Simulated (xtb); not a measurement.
C2H6As, doublet, geometry from GFN2-xTB; GFN2-xTB with ALPB(acetonitrile) in xtb.

Here is a job for xtb.
```
$ xtb mol.xyz --gfn 2 --uhf 1 --alpb acetonitrile --json

# file mol.xyz
9

C      1.43165747    -0.26662666     0.83562543
As     0.01549836     0.11970649    -0.48591476
C     -1.48306720    -0.13045273     0.77620648
H      1.31454001    -1.27079246     1.24207516
H      2.41716250    -0.19510628     0.38106464
H      1.38575203     0.43815420     1.66535037
H     -1.47667013    -1.14038904     1.18517416
H     -2.43831371     0.03173823     0.28208196
H     -1.40545812     0.56855762     1.60844936
```

Write the output that xtb gives for this input, abridged.


```
   ID    Z sym.   atoms
    1    6 C      1, 3
    2   33 As     2
    3    1 H      4-9

           -------------------------------------------------
          |                Calculation Setup                |
           -------------------------------------------------

           -------------------------------------------------
          |                 G F N 2 - x T B                 |
           -------------------------------------------------

      * Solvation model:               ALPB
        Solvent                        acetonitrile
        Parameter file                 internal GFN2-xTB/ALPB
        Dielectric constant                3.7500E+01
        Reference state                gsolv [1 M gas/solution]
        Free energy shift                  5.1987E-03 Eh       3.2622E+00 kcal/mol
        Temperature                        2.9815E+02 K
        Density                            7.8600E-01 kg/L
        Solvent mass                       4.1050E+01 g/mol
        Interaction kernel             P16
        Born radius scaling (c1)           1.7214E+00
        Born radii integrator          GBOBC
        Born offset                        0.0000E+00 a0       0.0000E+00 AA
        H-bond correction              true
        Ion screening                  false
        Surface tension                    1.0000E-05 Eh       1.5569E+01 dyn/cm
        Grid points                               230 per atom

          ...................................................
          :                      SETUP                      :
          :.................................................:
          :  # basis functions                  24          :
          :  # atomic orbitals                  23          :
          :  # shells                           13          :
          :  # electrons                        19          :
          :  max. iterations                   250          :
          :  Hamiltonian                  GFN2-xTB          :
          :  restarted?                      false          :
          :  GBSA solvation                   true          :
          :  PC potential                    false          :
          :  electronic temp.          300.0000000     K    :
          :  accuracy                    1.0000000          :
          :  -> integral cutoff          0.2500000E+02      :
          :  -> integral neglect         0.1000000E-07      :
          :  -> SCF convergence          0.1000000E-05 Eh   :
          :  -> wf. convergence          0.1000000E-03 e    :
          :  Broyden damping             0.4000000          :
          :  net charge                          0          :
          :  unpaired electrons                  1          :
          ...................................................

 iter      E             dE          RMSdq      gap      omega  full diag
   1     -9.7482351 -0.974824E+01  0.565E+00    4.97       0.0  T
   2     -9.7631540 -0.149189E-01  0.319E+00    4.65       1.0  T
   3     -9.7671123 -0.395830E-02  0.171E+00    4.79       1.0  T
   4     -9.7673905 -0.278215E-03  0.343E-01    4.87       1.0  T
   5     -9.7663622  0.102837E-02  0.899E-01    4.76       1.0  T
   6     -9.7674290 -0.106680E-02  0.271E-01    4.81       1.0  T
   7     -9.7675238 -0.948273E-04  0.152E-02    4.83       2.2  T
   8     -9.7675244 -0.606072E-06  0.673E-03    4.84       5.0  T
   9     -9.7675245 -0.770510E-07  0.266E-04    4.84     125.3  T
  10     -9.7675245 -0.255742E-09  0.746E-05    4.84     447.0  T

   *** convergence criteria satisfied after 10 iterations ***

         :::::::::::::::::::::::::::::::::::::::::::::::::::::
         ::                     SUMMARY                     ::
         :::::::::::::::::::::::::::::::::::::::::::::::::::::
         :: total energy              -9.654279655780 Eh    ::
         :: total w/o Gsasa/hb        -9.649473401562 Eh    ::
         :: gradient norm              0.001038766457 Eh/a0 ::
[...]
         7        2.0000           -0.4614798             -12.5575
         8        2.0000           -0.4133258             -11.2472
         9        2.0000           -0.3893665             -10.5952
        10        1.0000           -0.2985592              -8.1242 (HOMO)
        11                         -0.1208053              -3.2873 (LUMO)
        12                         -0.0677754              -1.8443
        13                          0.0687253               1.8701
        14                          0.0905415               2.4638
        15                          0.1189869               3.2378
        16                          0.1711757               4.6579
        17                          0.1941125               5.2821
        18                          0.2113943               5.7523
        19                          0.2158158               5.8726
        20                          0.2241673               6.0999
        21                          0.2940350               8.0011
       ...                                ...                  ...
        23                          0.7165628              19.4987
      -------------------------------------------------------------
                  HL-Gap            0.1777539 Eh            4.8369 eV
             Fermi-level           -0.2768225 Eh           -7.5327 eV

     #   Z          covCN         q      C6AA      α(0)
     1   6 C        3.692    -0.144    23.472     6.932
     2  33 As       1.840     0.085   229.596    28.424
     3   6 C        3.692    -0.144    23.472     6.932
     4   1 H        0.925     0.035     2.520     2.482
     5   1 H        0.925     0.032     2.565     2.504
     6   1 H        0.925     0.035     2.519     2.482
     7   1 H        0.925     0.035     2.520     2.482
     8   1 H        0.925     0.032     2.565     2.504
     9   1 H        0.925     0.035     2.519     2.482

 Mol. C6AA /au·bohr⁶  :       1168.706525
 Mol. C8AA /au·bohr⁸  :      47075.451689
 Mol. α(0) /au        :         57.225953

Wiberg/Mayer (AO) data.
largest (>0.10) Wiberg bond orders for each atom

 ---------------------------------------------------------------------------
     #   Z sym  total        # sym  WBO       # sym  WBO       # sym  WBO
 ---------------------------------------------------------------------------
     1   6 C    3.982 --     2 As   1.058     5 H    0.976     4 H    0.966
                             6 H    0.966
     2  33 As   2.269 --     1 C    1.058     3 C    1.058
     3   6 C    3.982 --     2 As   1.058     8 H    0.976     7 H    0.966
                             9 H    0.966
     4   1 H    0.999 --     1 C    0.966
     5   1 H    0.999 --     1 C    0.976
     6   1 H    0.999 --     1 C    0.966
     7   1 H    0.999 --     3 C    0.966
     8   1 H    0.999 --     3 C    0.976
     9   1 H    0.999 --     3 C    0.966
 ---------------------------------------------------------------------------

Topologies differ in total number of bonds
Writing topology from bond orders to xtbtopo.mol

molecular dipole:
                 x           y           z       tot (Debye)
 q only:        0.003       0.025      -0.102
   full:       -0.020      -0.158       0.641       1.679
molecular quadrupole (traceless):
                xx          xy          yy          xz          yz          zz
 q only:       -0.310       0.020       0.101      -0.012      -0.028       0.209
  q+dip:        0.706      -0.030       0.199       0.046       0.289      -0.905
   full:        1.140      -0.046       0.372       0.077       0.494      -1.513

           -------------------------------------------------
          | TOTAL ENERGY               -9.654279655780 Eh   |
          | GRADIENT NORM               0.001038766457 Eh/α |
          | HOMO-LUMO GAP               4.836929556454 eV   |
           -------------------------------------------------

normal termination of xtb
```
